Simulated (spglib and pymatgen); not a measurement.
Simulated powder pattern, Co Kα, λ = 1.79026 Å (kinematic, ideal powder, no thermal factors, no anomalous dispersion; the 14 strongest lines at most, above 1 %, up to 2θ = 90°):

| 2θ (°) | I/Imax (%) |
|---|---|
| 28.32 | 33 |
| 30.30 | 18 |
| 32.21 | 21 |
| 40.80 | 89 |
| 41.88 | 34 |
| 41.95 | 100 |
| 45.71 | 31 |
| 48.48 | 29 |
| 50.02 | 36 |
| 50.20 | 40 |
| 70.22 | 18 |
| 70.49 | 22 |
| 72.36 | 18 |
| 82.70 | 34 |

Pick the candidate that matches the pattern.
A) Ho(SiRh)2, I4/mmm (No. 139), a = b = 4.0291 Å, c = 9.9235 Å, α = β = γ = 90.00°
B) HoSi2Rh3, P6/mmm (No. 191), a = b = 5.4751 Å, c = 3.6477 Å, α = β = 90.00°, γ = 120.00°
C) HoSiRh, Pnma (No. 62), a = 6.8503 Å, b = 4.2201 Å, c = 7.3420 Å, α = β = γ = 90.00°

C, HoSiRh, Pnma (No. 62), a = 6.8503 Å, b = 4.2201 Å, c = 7.3420 Å, α = β = γ = 90.00°

Other candidates: HoSi2Rh3, DFT-relaxed, Materials Project mp-571071; Ho(SiRh)2, DFT-relaxed, Materials Project mp-3895.

Structure: Materials Project mp-20675, relaxed with DFT. (spglib and pymatgen; tolerance 0.01 Å.)
